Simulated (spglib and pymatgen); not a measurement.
**PrGa3 in P6₃/mmc**

Space group P6₃/mmc (No. 194); a = b = 6.5151 Å, c = 4.5346 Å, α = β = 90.00°, γ = 120.00°

```
atom  site  symmetry       x       y       z
----  ----  --------  ------  ------  ------
Pr      2d      -6m2  0.6667  0.3333  0.2500
Ga      6h       mm2  0.1391  0.2781  0.2500
```

Describe the stacking of atomic layers parallel to (100) and the surface mesh of an ideal cut.

Surface mesh 4.535 Å × 6.515 Å, angle 90.0°, area 29.54 Å². The stacking repeats (up to a lateral shift) every 5.642 Å. Layers (atoms within 0.1 Å grouped), per mesh:

| layer | height (Å) | atoms | gap to next (Å) |
|---|---|---|---|
| 1 | 0.00 | Pr | 0.31 |
| 2 | 0.31 | Ga | 0.78 |
| 3 | 1.10 | Ga2 | 1.57 |
| 4 | 2.67 | Ga2 | 0.78 |
| 5 | 3.45 | Ga | 0.31 |
| 6 | 3.76 | Pr | 1.88 |

The structure is the DFT-relaxed one (GGA, GGA+U or r2SCAN) of Materials Project entry mp-862756. By spglib and pymatgen, symprec 0.01 Å.
